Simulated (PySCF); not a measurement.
SiH2I2, SMILES I[SiH2]I.

Geometry optimised at PBE0-D3(BJ)/def2-SVP. The isomer is the one that the SMILES or the coordinates give; other isomers of the formula were not compared. The def2 effective core potentials stand for the cores of I; spin–orbit coupling is left out.

These are TDDFT-CAM-B3LYP/def2-SVPD in PySCF values and carry that method's errors.

Vertical excitations. Gas-phase values at a fixed geometry. State labels are in the subgroup C2v.

```
state  symmetry  energy (eV)  λ (nm)      f                          main pairs
-----  --------  -----------  ------  -----  ----------------------------------
S1           B1         5.13     242  0.044                      HOMO→LUMO 89 %
S2           B2         5.19     239  0.007                    HOMO−1→LUMO 92 %
S3           A2         5.26     236  0.000                    HOMO−2→LUMO 90 %
S4           A1         5.48     226  0.010                    HOMO−3→LUMO 85 %
S5           A1         6.23     199  0.009                    HOMO→LUMO+1 80 %
S6           A2         6.31     196  0.000                  HOMO−1→LUMO+1 84 %
S7           B2         6.46     192  0.014                  HOMO−2→LUMO+1 86 %
S8           B1         6.77     183  0.028                  HOMO−3→LUMO+1 76 %
S9           B1         6.95     178  0.070                    HOMO→LUMO+2 85 %
S10          B2         7.10     175  0.070                  HOMO−1→LUMO+2 90 %
T1           B1         4.59     270      0                      HOMO→LUMO 91 %
T2           B2         4.79     259      0                    HOMO−1→LUMO 86 %
T3           A2         4.86     255      0                    HOMO−2→LUMO 84 %
T4           A1         5.02     247      0  HOMO−3→LUMO 81 %, HOMO→LUMO+1 12 %
```
Triplets are in the Tamm–Dancoff approximation, which puts them higher than full response would, so one can lie above its singlet here.
